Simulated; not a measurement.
## Input and output of a self-consistent single point for GaPt3 (P4/mbm, 8 atoms in the cell) (unnamed code)

Method of the run: r2SCAN, default PAW files made with PBE (plane waves; the unnamed code).

Input:

Input for a build of the unnamed code from before 0.2:
```yaml
# GaPt3
crystal:
  lattice:
    - [5.58585000, 0.00000000, 0.00000000]
    - [0.00000000, 5.58585000, 0.00000000]
    - [0.00000000, 0.00000000, 3.93755000]
  atoms:
    - { symbol: Ga, position: [0.00000000, 0.50000000, 0.50000000] }
    - { symbol: Ga, position: [0.50000000, 0.00000000, 0.50000000] }
    - { symbol: Pt, position: [0.76255000, 0.26255000, 0.00000000] }
    - { symbol: Pt, position: [0.23745000, 0.73745000, 0.00000000] }
    - { symbol: Pt, position: [0.73745000, 0.76255000, 0.00000000] }
    - { symbol: Pt, position: [0.26255000, 0.23745000, 0.00000000] }
    - { symbol: Pt, position: [0.50000000, 0.50000000, 0.50000000] }
    - { symbol: Pt, position: [0.00000000, 0.00000000, 0.50000000] }
basis:
  ecutwfc: 500.0
kpoints:
  mp_grid: { grid: [5, 5, 7] }
hamiltonian:
  xc: r2scan
  pseudopotentials: { kind: paw }
scf:
  occupations: { method: fermi_dirac, width: 0.136 }
output:
  forces: true
  eigenvalues: true
  stress: true
```

The program printed (abridged):

```
WARN dft: RAYON_NUM_THREADS=1 ignored (pool sized by the plan → 1); use --threads N
scf.n_bands auto-derived: 82 (N_el = 134.0; filled up to band 67; 81 by the electrons, moments and atoms)
Pseudopotentials: kind: paw
Pseudopotential: Ga, paw, valence charge 13
Pseudopotential: Pt, paw, valence charge 18
Crystal: 8 atoms, lattice volume = 122.858 Å³
Basis set: ecut = 500 eV, 3147 PW (Γ), exchange–correlation on 180×180×120 points (64 copies of the dense FFT grid, shifted against one another)
Bands: 82, of which v1, the nominal top of the filled ones, is band 67 counted from 1 (66 counted from 0)
Symmetry: 16 space group operations
Space group: P4/mbm (ITA 127), of the structure as read, at distance tolerance 5.0e-5 Å
k-points: 24 of 175
PAW frozen core: Ga, regenerated for the run's functional
PAW frozen core: Pt, regenerated for the run's functional
Initial density: superposition of atomic densities (neutral atoms: chi_scale 0, normalization atom), corrected by the library's trained network
Initial wavefunctions: pseudopotential atomic-orbital guess
Eigensolver: davidson
Functional: x = r2scan, c = r2scan; τ floored in thin density (d = 2e-4 eV/Å³)
SCF iter   1: F=—  HF=-82804.987222 eV  |F-HF|=—  |Δ(HF+E_count)|=         —  Δρ=1.29e-2  dr2=1.59e-1  dr2_τ=8.55e-2  ethr=1.77e-3  ⟨swp⟩=5.0  Hψ=6657  notcnv=0  defer=57
all-band conjugate gradients solve this SCF's bands
preconditioner: auto → Kerker (q_TF=auto, 2.768 Å⁻¹)
SCF iter   2: F=—  HF=-82805.019481 eV  |F-HF|=—  |Δ(HF+E_count)|=   3.23e-2  Δρ=5.30e-3  dr2=2.15e-2  dr2_τ=3.99e-3  ethr=1.19e-4  ⟨swp⟩=2.0  Hψ=3390  notcnv=0  defer=88
SCF iter   3: F=—  HF=-82805.022059 eV  |F-HF|=—  |Δ(HF+E_count)|=   2.58e-3  Δρ=2.22e-3  dr2=2.61e-3  dr2_τ=1.55e-4  ethr=1.60e-5  ⟨swp⟩=2.0  Hψ=2481  notcnv=0  defer=88
SCF iter   4: F=—  HF=-82805.022816 eV  |F-HF|=—  |Δ(HF+E_count)|=   7.57e-4  Δρ=6.72e-4  dr2=3.62e-4  dr2_τ=2.17e-5  ethr=1.95e-6  ⟨swp⟩=2.5  Hψ=2949  notcnv=0  defer=88
SCF iter   5: F=—  HF=-82805.023036 eV  |F-HF|=—  |Δ(HF+E_count)|=   2.21e-4  Δρ=2.48e-4  dr2=5.44e-5  dr2_τ=2.99e-6  ethr=2.70e-7  ⟨swp⟩=2.0  Hψ=2861  notcnv=0  defer=88
SCF iter   6: F=—  HF=-82805.023126 eV  |F-HF|=—  |Δ(HF+E_count)|=   8.98e-5  Δρ=8.43e-5  dr2=9.60e-6  dr2_τ=1.03e-6  ethr=4.06e-8  ⟨swp⟩=2.0  Hψ=3041  notcnv=0  defer=88
SCF iter   7: F=—  HF=-82805.023128 eV  |F-HF|=—  |Δ(HF+E_count)|=   1.92e-6  Δρ=2.98e-5  dr2=1.46e-6  dr2_τ=3.27e-7  ethr=7.17e-9  ⟨swp⟩=2.0  Hψ=2753  notcnv=0  defer=88
SCF iter   8: F=—  HF=-82805.023128 eV  |F-HF|=—  |Δ(HF+E_count)|=   1.55e-7  Δρ=1.35e-5  dr2=2.58e-7  dr2_τ=1.73e-8  ethr=1.09e-9  ⟨swp⟩=2.2  Hψ=2586  notcnv=0  defer=88
SCF iter   9: F=-82805.023128 eV  HF=-82805.023128 eV  |F-HF|=7.10e-9  |Δ(HF+E_count)|=   8.56e-8  Δρ=3.66e-6  dr2=1.45e-8  dr2_τ=1.10e-9  ethr=7.46e-11  ⟨swp⟩=8.8  Hψ=8098  notcnv=0
SCF 1 converged in 9 iterations: F = -82805.023128 eV  dr2 = 1.45e-8
SCF converged after 9 iterations
Free energy (F): -82805.023128 eV
Harris-Foulkes:  -82805.023128 eV  (|F-HF|=7.10e-9)
Internal energy: -82804.734647 eV  (E = F + TS)
E sigma→0 (E₀):  -82804.878888 eV
Entropy (-TS):   -0.288481 eV (-36.060 meV/atom)
Fermi energy:    19.915620 eV
--- Per-component energies (eV) ---
  E_band       = -1031.141958
  E_kinetic    = 4057.285452
  E_local      = -12453.932935  (includes V_loc(G=0)·N_el)
  E_nonlocal   = 2068.414359
  E_hartree    = 4976.253927
  E_xc         = -1625.432150
  E_vxc        = -2145.719127  (∫ρ·V_xc dr)
  E_paw        = -60892.750252  (= ΣΔE_a)
  E_vpaw       = -2646.191806  (= ΣTr[D̂ρ^β])
  E_aug_tail   = 0.000842  (compensation charges beyond the density's cutoff)
  E_vtau       = 136.502471  (kinetic-family band-sum trace: ∫τ·v_τ [+ j·A + Jᵃ·Aᵃ] dr)
  E_ewald      = -18931.878783
  E_core_change = -2.695106  (= ΣΔE_core)
  E_smearing   = -0.288481  (= −TS)
  E_closure    = -0.000000  (closes the sum)
  Σ components = -82805.023128   (vs F -82805.023128, Δ=0.00e0)
--- Forces (eV/Å), atoms counted from 1 ---
  atom   1  Ga     0.00000000     0.00000000     0.00000000
  atom   2  Ga     0.00000000    -0.00000000     0.00000000
  atom   3  Pt     0.00915955     0.00915955     0.00000000
  atom   4  Pt    -0.00915955    -0.00915955     0.00000000
  atom   5  Pt    -0.00915955     0.00915955     0.00000000
  atom   6  Pt     0.00915955    -0.00915955     0.00000000
  atom   7  Pt     0.00000000    -0.00000000     0.00000000
  atom   8  Pt     0.00000000     0.00000000     0.00000000
  max |Σ_I F_I| component: 2.60e-17 eV/Å
--- Stress (GPa, compression-positive) ---
       -6.099475       0.000000       0.000000
        0.000000      -6.099475       0.000000
        0.000000       0.000000      -5.674318
  P = ⅓ Tr σ = -5.9578 GPa (-59.578 kbar)
  The stress holds the Pulay correction. Without it, at fixed plane waves, as pw.x and ABINIT print it: P = -6.0324 GPa
--- Band table (eV; the first three rows and the last of 24) ---
  k-point 0: bands = ["-80.4426", "-80.4201", "-80.4201", "-80.4185", "-80.4089", "-80.4074", "-34.2279", "-34.2240", "-34.2240", "-34.2094", "-34.1689", "-34.0740", "-34.0400", "-34.0400", "-34.0362", "-34.0362", "-34.0162", "-34.0071", "-34.0071", [...]
  k-point 1: bands = ["-80.4411", "-80.4201", "-80.4201", "-80.4185", "-80.4089", "-80.4089", "-34.2488", "-34.2150", "-34.2150", "-34.2130", "-34.1688", "-34.0979", "-34.0979", "-34.0344", "-34.0169", "-34.0102", "-34.0102", "-33.9779", "-33.9779", [...]
  k-point 2: bands = ["-80.4371", "-80.4201", "-80.4201", "-80.4185", "-80.4129", "-80.4089", "-34.3057", "-34.1922", "-34.1922", "-34.1707", "-34.1686", "-34.1460", "-34.1460", "-34.0186", "-34.0186", "-34.0183", "-33.9770", "-33.9712", "-33.9432", [...]
  k-point 23: bands = ["-80.4246", "-80.4219", "-80.4201", "-80.4184", "-80.4167", "-80.4158", "-34.2335", "-34.2110", "-34.1734", "-34.1653", "-34.1013", "-34.0832", "-34.0747", "-34.0562", "-34.0492", "-34.0335", "-34.0302", "-34.0062", [...]
```

The run converged in 9 iterations.

The starting cell comes from a database of computed structures (which also holds hypothetical and non-ambient phases and stackings), without a prior relaxation at this level. Spin-orbit coupling is off. Spin polarisation is off. With a pressure of about -6 GPa the cell is away from its equilibrium volume at this level. The unnamed code's pressure includes its estimate of the finite-basis (Pulay) stress.
